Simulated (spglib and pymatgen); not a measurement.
```
Dy5CuPb3
1.0
    9.12291     0.00000     0.00000
   -4.56146     7.90067     0.00000
    0.00000     0.00000     6.68162
Dy Cu Pb
10 2 6
Direct
  0.00000   0.74871   0.75000
  0.00000   0.25129   0.25000
  0.25129   0.00000   0.25000
  0.74871   0.00000   0.75000
  0.25129   0.25129   0.75000
  0.74871   0.74871   0.25000
  0.66667   0.33333   0.50000
  0.33333   0.66667   0.50000
  0.33333   0.66667   0.00000
  0.66667   0.33333   0.00000
  0.00000   0.00000   0.50000
  0.00000   0.00000   0.00000
  0.00000   0.38988   0.75000
  0.00000   0.61012   0.25000
  0.61012   0.00000   0.25000
  0.38988   0.00000   0.75000
  0.61012   0.61012   0.75000
  0.38988   0.38988   0.25000
```

Task: Give the reciprocal lattice vectors (with 2π) and the volume of the Brillouin zone.

Result: rows in 1/Å:
```
0.6887  0.3976  0.0000
0.0000  0.7953  0.0000
0.0000  0.0000  0.9404
```

Zone volume 0.5151 Å⁻³.

Task: How many irreducible k-points remain of a Γ-centred 6×6×8 mesh, with time reversal?

Result: 35 of 288.

Coordinates from mp-1213290 of the Materials Project (computed, not measured). Analysis: spglib and pymatgen, 0.01 Å.
